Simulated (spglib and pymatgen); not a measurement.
La₃AgSnSe₇ in P6₃

Space group P6₃ (No. 173); a = b = 10.9243 Å, c = 6.3298 Å, α = β = 90.00°, γ = 120.00°

| atom | site | symmetry | x | y | z |
|---|---|---|---|---|---|
| La | 6c | 1 | 0.2235 | 0.3569 | 0.1175 |
| Ag | 2a | 3.. | 0.0000 | 0.0000 | 0.0540 |
| Sn | 2b | 3.. | 0.6667 | 0.3333 | 0.1994 |
| Se | 2b | 3.. | 0.3333 | 0.6667 | 0.3006 |
| Se | 6c | 1 | 0.2696 | 0.1033 | 0.0929 |
| Se | 6c | 1 | 0.5750 | 0.0888 | 0.3710 |

In the conventional cell, repeated periodically, the Se atom at (0.3333, 0.6667, 0.3006) of the first cell is replaced by Sc; no atom relaxes.

Problem. What space group results, and how do the sites split?

Solution. Trigonal, point group 3 (order 3, from 6), Pearson symbol hP24. Sites in one of the equivalent settings:

Space group P3 (No. 143); a = b = 10.9243 Å, c = 6.3298 Å, α = β = 90.00°, γ = 120.00°

```csv
atom,site,symmetry,x,y,z
La,3d,1,0.2235,0.3569,0.1175
La,3d,1,0.3569,0.1334,0.6175
Ag,1a,3..,0.0000,0.0000,0.0540
Ag,1a,3..,0.0000,0.0000,0.5540
Sn,1b,3..,0.3333,0.6667,0.6994
Sn,1c,3..,0.6667,0.3333,0.1994
Sc,1b,3..,0.3333,0.6667,0.3006
Se,1c,3..,0.6667,0.3333,0.8006
Se,3d,1,0.2696,0.1034,0.0929
Se,3d,1,0.1663,0.2696,0.5929
Se,3d,1,0.0888,0.5138,0.8710
Se,3d,1,0.5750,0.0888,0.3710
```

The structure is the DFT-relaxed one (GGA, GGA+U or r2SCAN) of Materials Project entry mp-17155. (spglib and pymatgen; tolerance 0.01 Å.)
